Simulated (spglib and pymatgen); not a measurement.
CaPdF₄ structure problem

```
CaPdF4
1.0
   -2.77188     2.77188     5.25497
    2.77188    -2.77188     5.25497
    2.77188     2.77188    -5.25497
Ca Pd F
2 2 8
Direct
  0.75000   0.75000   0.00000
  0.25000   0.25000   0.00000
  0.00000   0.50000   0.50000
  0.50000   0.00000   0.50000
  0.96003   0.46003   0.14750
  0.03997   0.53997   0.85250
  0.46003   0.31253   0.50000
  0.53997   0.68747   0.50000
  0.31253   0.81253   0.85250
  0.68747   0.18747   0.14750
  0.81253   0.96003   0.50000
  0.18747   0.03997   0.50000
```

Give the reciprocal lattice vectors (with 2π) and the volume of the Brillouin zone.

rows in 1/Å:
```
0.0000  1.1334  0.5978
1.1334  0.0000  0.5978
1.1334  1.1334  0.0000
```

Zone volume 1.536 Å⁻³.

How many irreducible k-points remain of a Γ-centred 6×6×6 mesh, with time reversal?

30 of 216.

Which high-symmetry points and path would a band plot use?

This is not unique; one that fits is the path of Hinuma et al. (seekpath, lattice type tI2): Γ–X, X–P, P–N, N–Γ, Γ–M, M–S, S_0–Γ, X–R, G–M.

```
point       k1      k2       k3
-----  -------  ------  -------
Γ       0.0000  0.0000   0.0000
X       0.0000  0.0000   0.5000
P       0.2500  0.2500   0.2500
N       0.0000  0.5000   0.0000
M       0.5000  0.5000  -0.5000
S       0.3196  0.6804  -0.3196
S_0    -0.3196  0.3196   0.3196
R      -0.1391  0.1391   0.5000
G       0.5000  0.5000  -0.1391
```

The structure is the DFT-relaxed one (GGA, GGA+U or r2SCAN) of Materials Project entry mp-8161. Worked out with spglib and pymatgen to 0.01 Å.
